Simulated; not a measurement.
Input for the program: R-B3LYP/def2-TZVPPD on PH3 (SMILES P) with ghost functions, monomers drawn apart or pushed together. Files ending in .json are basis or fitting sets from the Basis Set Exchange.

Input for the program:
```yaml
crystal:
  periodic: [false, false, false]
  atoms:
    - {symbol: P, position_ang: [-0.48406580, -0.46316759, 0.00167095]}
    - {symbol: H, position_ang: [0.54724184, -1.35074900, 0.39516458]}
    - {symbol: H, position_ang: [-0.61490436, -1.03029662, -1.29180492]}
    - {symbol: H, position_ang: [0.41494728, 0.54533969, -0.42539514]}
basis:
  gaussian:
    orbitals: def2-TZVPPD.json
    ghost_atoms:
      - {symbol: F, position_ang: [0.73572756, 0.75234309, 4.28191903]}
      - {symbol: C, position_ang: [-0.29504073, 0.14019156, 4.93450925]}
      - {symbol: F, position_ang: [0.03274979, -1.16923558, 5.11842433]}
      - {symbol: H, position_ang: [-1.18317985, 0.19382299, 4.30464989]}
      - {symbol: H, position_ang: [-0.41506455, 0.61189192, 5.91096114]}
hamiltonian:
  xc: {name: B3LYP}
scf: {lower_state_search: off}
```

The head of its log:

```
WARN dft: RAYON_NUM_THREADS=1 ignored (pool sized by the plan → 1); use --threads N
Functional definition: B3LYP
these checks for a lower state are left out or cut short: stability, starts, cluster_reference, orbital_swaps, neighbouring_geometries, increment
integrals: 0.14 GiB planned
1156 factors; their error is unknown
mean field: 1.20 GiB planned
mean field evaluation 1: about -9337.7893 eV, gradient 1.3e1 eV
mean field evaluation 2: about -9338.0686 eV, gradient 1.0e1 eV
```

Task: Predict the final total energy.

Result: -343.1778 hartree.
